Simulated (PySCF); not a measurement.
Gas-phase reaction: 2 H₂Se + C₄H₈ (trans-2-butene) → 2 Se(CH₃)₂

Computed with PySCF and rigid-rotor harmonic-oscillator thermochemistry at 1 bar. † marks an energy on the PBE0/def2-TZVP geometry and frequencies; other levels use their own. CCSD(T) freezes the core. 6-31G* has spherical d functions here. All species are closed-shell singlets. B3LYP is the form with VWN-RPA correlation. Se: all electrons, no relativistic terms. CCSD(T) isn't extrapolated to the basis-set limit. The harmonic model lacks anharmonicity and excited electronic states, which grow with temperature; levels with a mode under 35 cm⁻¹ are left out. Internal rotation in C₄H₈ (trans-2-butene), Se(CH₃)₂ is treated as a harmonic vibration of one conformer, which makes the entropy rough.

ΔH° and ΔS° at 298 K: B3LYP/6-31G* -45 kJ, -129 J/K; CCSD(T)/def2-SVP† 12 kJ, -130 J/K; HF/def2-TZVP† -13 kJ, -130 J/K.

**Question.** With the heat capacities included, give log10 K (1 bar) at 500, 600, 800, 1000, 2000 K from B3LYP/6-31G*, CCSD(T)/def2-SVP†, HF/def2-TZVP†.

**Answer.** 
| T (K) | B3LYP/6-31G* | CCSD(T)/def2-SVP† | HF/def2-TZVP† |
|---|---|---|---|
| 500 | -2.0 | -8.1 | -5.5 |
| 600 | -2.8 | -7.9 | -5.7 |
| 800 | -3.7 | -7.6 | -5.9 |
| 1000 | -4.3 | -7.4 | -6.1 |
| 2000 | -5.3 | -6.8 | -6.2 |
